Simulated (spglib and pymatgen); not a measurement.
## La(CoB)2: a form to analyse

The cell below is in an arbitrary setting: basis, origin, orientation and order of atoms are not standard.

```yaml
crystal:
  lattice:
    - [-0.73048, -1.16185, 5.54937]
    - [1.40209, 4.99765, 9.53547]
    - [-1.89964, -1.25428, -5.24377]
  atoms:
    - { symbol: B, position: [0.29239, 0.76158, 0.49971] }
    - { symbol: B, position: [0.62997, 0.09916, 0.83729] }
    - { symbol: Co, position: [0.21118, 0.18037, 0.41850] }
    - { symbol: Co, position: [0.71118, 0.68037, 0.91850] }
    - { symbol: La, position: [0.96118, 0.43037, 0.16850] }
```

Q: Find the space group, the conventional cell and the occupied Wyckoff positions.

A: Tetragonal, point group 4/mmm, Pearson symbol tI10; the primitive cell holds 5 atoms. Sites, in one of the equivalent choices of origin:

Space group I4/mmm (No. 139); a = b = 3.5845 Å, c = 10.2479 Å, α = β = γ = 90.00°

```
atom  site  symmetry       x       y       z
----  ----  --------  ------  ------  ------
La      2a     4/mmm  0.0000  0.0000  0.0000
Co      4d      -4m2  0.0000  0.5000  0.2500
B       4e       4mm  0.0000  0.0000  0.3312
```

Coordinates from mp-2967 of the Materials Project (computed, not measured). By spglib and pymatgen, symprec 0.01 Å.
